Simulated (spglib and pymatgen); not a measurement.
```
Tl6SCl4
1.0
    8.51277     0.00000     0.00000
    0.00000     8.51277     0.00000
    0.00000     0.00000     9.27117
Tl S Cl
12 2 8
Direct
  0.67577   0.88892   0.50000
  0.32423   0.11108   0.50000
  0.11108   0.67577   0.50000
  0.88892   0.32423   0.50000
  0.17577   0.61108   0.00000
  0.82423   0.38892   0.00000
  0.61108   0.82423   0.00000
  0.38892   0.17577   0.00000
  0.00000   0.00000   0.80575
  0.00000   0.00000   0.19425
  0.50000   0.50000   0.69425
  0.50000   0.50000   0.30575
  0.00000   0.00000   0.50000
  0.50000   0.50000   0.00000
  0.17217   0.32783   0.75000
  0.82783   0.67217   0.25000
  0.67217   0.17217   0.75000
  0.32783   0.82783   0.25000
  0.82783   0.67217   0.75000
  0.17217   0.32783   0.25000
  0.32783   0.82783   0.75000
  0.67217   0.17217   0.25000
```

Give the reciprocal lattice vectors (with 2π) and the volume of the Brillouin zone.

rows in 1/Å:
```
0.7381  0.0000  0.0000
0.0000  0.7381  0.0000
0.0000  0.0000  0.6777
```

Zone volume 0.3692 Å⁻³.

Reduce the Γ-centred 4×4×4 Monkhorst–Pack mesh by symmetry and time reversal: how many points are left?

18 of 64.

Structure: Materials Project mp-28242, relaxed with DFT. (spglib and pymatgen; tolerance 0.01 Å.)
